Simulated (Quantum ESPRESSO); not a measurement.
# Habitual settings against a tight run: YPd (P1, 4 atoms in the cell)

Self-consistent single point.

```
YPd
1.0
    1.86756    -5.25363     0.00000
    1.86756     5.25363     0.00000
    0.00000     0.00000     4.55503
Y Pd
2 2
Direct
  0.87960   0.14559   0.74647
  0.12740   0.85688   0.26122
  0.56527   0.40344   0.75456
  0.42774   0.59408   0.23776
```

Level of theory: PBEsol, GBRV 1.5 ultrasoft (PBESOL) pseudopotentials (plane waves; Quantum ESPRESSO).

Base settings: ecutwfc = 40 Ry; ecutrho = 320 Ry; occupations = smearing; smearing = marzari-vanderbilt; degauss = 0.0036749 Ry; potentials = {Y: y_pbesol_v1.4.uspp.F.UPF, Pd: pd_pbesol_v1.4.uspp.F.UPF}; K_POINTS = automatic 6 6 5 0 0 0; conv_thr = 1e-11 Ry.

Tight run (finer mesh or higher cutoff; not a proven limit): ecutwfc: 40 Ry → 56 Ry; ecutrho: 320 Ry → 448 Ry; conv_thr: 1e-11 Ry → 7.3e-11 Ry; K_POINTS: automatic 6 6 5 0 0 0 → automatic 9 9 7 0 0 0. It gave Fermi level (on the code's own zero) 13.42 eV; pressure -2.37 GPa; largest force (vector length) 0.427 eV/Å.

Quick runs, as changes from the base:
- A: the base itself
- B: ecutwfc: 40 Ry → 28 Ry; ecutrho: 320 Ry → 224 Ry; smearing: marzari-vanderbilt → fermi-dirac; degauss: 0.0036749 Ry → 0.036749 Ry; conv_thr: 1e-11 Ry → 7.3e-06 Ry; K_POINTS: automatic 6 6 5 0 0 0 → automatic 4 4 4 0 0 0
- C: ecutwfc: 40 Ry → 20 Ry; ecutrho: 320 Ry → 160 Ry; smearing: marzari-vanderbilt → fermi-dirac; degauss: 0.0036749 Ry → 0.036749 Ry; pseudopotentials: {Y: y_pbesol_v1.4.uspp.F.UPF, Pd: pd_pbesol_v1.4.uspp.F.UPF} → {Y: y_lda_v1.4.uspp.F.UPF, Pd: pd_lda_v1.4.uspp.F.UPF}; K_POINTS: automatic 6 6 5 0 0 0 → automatic 8 8 8 0 0 0 [LDA (PZ)]
- D: ecutwfc: 40 Ry → 32 Ry; ecutrho: 320 Ry → 256 Ry; conv_thr: 1e-11 Ry → 7.3e-06 Ry; K_POINTS: automatic 6 6 5 0 0 0 → automatic 6 6 6 0 0 0
- E: ecutwfc: 40 Ry → 24 Ry; ecutrho: 320 Ry → 192 Ry; K_POINTS: automatic 6 6 5 0 0 0 → automatic 3 3 3 1 1 1
- F: ecutwfc: 40 Ry → 20 Ry; ecutrho: 320 Ry → 160 Ry; K_POINTS: automatic 6 6 5 0 0 0 → automatic 4 4 4 0 0 0

Energies are extrapolated to zero smearing width, which holds to low order in the width alone (under cold and Methfessel-Paxton smearing the free energy itself is taken).

Dashes: pressure of B, D, not trusted under this conv_thr with d or f elements; energy of C, another energy zero.

† marks runs with another functional, U, potentials or spin treatment: their distance from the tight run is not a convergence error alone.

The count of work is k-points × plane waves × bands × iterations; it is no time. Core times come from one kind of shared machine and are given to one figure; runs under 30 s give none.

The starting cell comes from a database of computed structures (which also holds hypothetical and non-ambient phases and stackings), without a prior relaxation at this level. Its atoms were displaced at random from the sites of space group no. 63. Spin polarisation is off.

| run | energy less tight (meV/atom) | pressure less tight (GPa) | largest miss in a force vector (eV/Å) | count of work / tight | core time / tight (rough) |
|---|---|---|---|---|---|
| A | 14.4 | 0.10 | 0.053 | 0.22 | 0.2 |
| B | 450.8 | – | 0.097 | 0.028 | 0.03 |
| C† | – | -229.63 | 0.296 | 0.22 | 0.2 |
| D | 78.5 | – | 0.033 | 0.12 | 0.1 |
| E | 2092.1 | -82.87 | 0.253 | 0.015 | 0.03 |
| F | 7645.4 | -228.93 | 0.245 | 0.034 | 0.04 |

Among the runs at the tight run's level, the energy misses run from 14.4 to 7645.4 meV/atom.
